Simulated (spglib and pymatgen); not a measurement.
```
CELL_PARAMETERS angstrom
      3.13509     0.00000     0.00000
      0.00000     4.06858     4.06082
      0.00000    -4.06858     4.06082
ATOMIC_POSITIONS crystal
  Mn 0.00000 0.50170 0.99590
  Mn 0.00000 0.99590 0.50170
  Mn 0.50000 0.67487 0.67487
  B  0.00000 0.11027 0.11027
  B  0.00000 0.88154 0.88154
  B  0.00000 0.61743 0.39581
  B  0.00000 0.39581 0.61743
  Mo 0.50000 0.32401 0.32401
  Mo 0.50000 0.17722 0.82126
  Mo 0.50000 0.82126 0.17722
```

Problem. Compute the reciprocal basis b1, b2, b3 (a_i·b_j = 2π δ_ij).

Solution. rows in 1/Å:
```
 2.0041   0.0000   0.0000
 0.0000   0.7722   0.7736
 0.0000  -0.7722   0.7736
```

Zone volume 2.394 Å⁻³.

Problem. How many irreducible k-points remain of a Γ-centred 8×4×4 mesh, with time reversal?

Solution. 35 of 128.

Structure: Materials Project mp-1221842, relaxed with DFT. (spglib and pymatgen; tolerance 0.01 Å.)
